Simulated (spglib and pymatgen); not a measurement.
Ho₅Sb₃ in P6₃/mcm

```cif
data_Ho10Sb6
_chemical_formula_sum 'Ho10 Sb6'
_space_group_name_H-M_alt 'P63/mcm'
_space_group_IT_number 193
_space_group_name_Hall '-P 6c 2'
_cell_length_a 8.90292
_cell_length_b 8.90292
_cell_length_c 6.26827
_cell_angle_alpha 90.000
_cell_angle_beta 90.000
_cell_angle_gamma 120.000
loop_
_atom_site_label
_atom_site_type_symbol
_atom_site_symmetry_multiplicity
_atom_site_Wyckoff_symbol
_atom_site_fract_x
_atom_site_fract_y
_atom_site_fract_z
_atom_site_occupancy
Ho1 Ho 4 d 0.33333 0.66667 0.00000 1
Ho2 Ho 6 g 0.24763 0.24763 0.75000 1
Sb1 Sb 6 g 0.38776 0.38776 0.25000 1
```

Task: How many optical modes are there at Γ, of which symmetry, and which show in IR and Raman spectra?

Result: Point group 6/mmm, 16 atoms in the primitive cell, 48 modes. Γ = 2A1g + 3A2g + B1g + 2B2g + 3E1g + 5E2g + 3A2u + 3B1u + 2B2u + 5E1u + 3E2u. Acoustic: A2u + E1u. IR active: 2A2u + 4E1u. Raman active: 2A1g + 3E1g + 5E2g. Silent: 3A2g + B1g + 2B2g + 3B1u + 2B2u + 3E2u. (Labels as in phonopy's character tables, standard setting.)

Coordinates from mp-2681 of the Materials Project (computed, not measured). By spglib and pymatgen, symprec 0.01 Å.
